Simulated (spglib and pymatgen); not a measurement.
Cs3ScF6 in P4/mnc

Space group P4/mnc (No. 128); a = b = 6.6902 Å, c = 9.8089 Å, α = β = γ = 90.00°

```tsv
atom	site	symmetry	x	y	z
Cs	4d	2.22	0.0000	0.5000	0.2500
Cs	2b	4/m..	0.0000	0.0000	0.5000
Sc	2a	4/m..	0.0000	0.0000	0.0000
F	8h	m..	0.1384	0.2695	0.0000
F	4e	4..	0.0000	0.0000	0.2078
```

What layers does a cut along (110) meet, and what is the surface unit cell?

Surface mesh 9.461 Å × 9.809 Å, angle 90.0°, area 92.81 Å². The stacking repeats (up to a lateral shift) every 4.731 Å. Layers (atoms within 0.1 Å grouped), per mesh:

```json
[
 {"layer": "1", "height (Å)": "0.00", "atoms": "F2", "formal charge": "-2", "gap to next (Å)": "0.44"},
 {"layer": "2", "height (Å)": "0.44", "atoms": "Cs4", "formal charge": "+4", "gap to next (Å)": "0.44"},
 {"layer": "3", "height (Å)": "0.87", "atoms": "F2", "formal charge": "-2", "gap to next (Å)": "1.31"},
 {"layer": "4", "height (Å)": "2.18", "atoms": "F2", "formal charge": "-2", "gap to next (Å)": "0.62"},
 {"layer": "5", "height (Å)": "2.80", "atoms": "Cs2 F4 Sc2", "formal charge": "+4", "gap to next (Å)": "0.62"},
 {"layer": "6", "height (Å)": "3.42", "atoms": "F2", "formal charge": "-2", "gap to next (Å)": "1.31"}
]
```

With formal charges Cs +1, Sc +3, F -1: the layers are charged, but a repeat unit that starts at layer 1 has no dipole, Tasker type II (non-polar for that cut).

Coordinates from mp-1214751 of the Materials Project (computed, not measured). By spglib and pymatgen, symprec 0.01 Å.
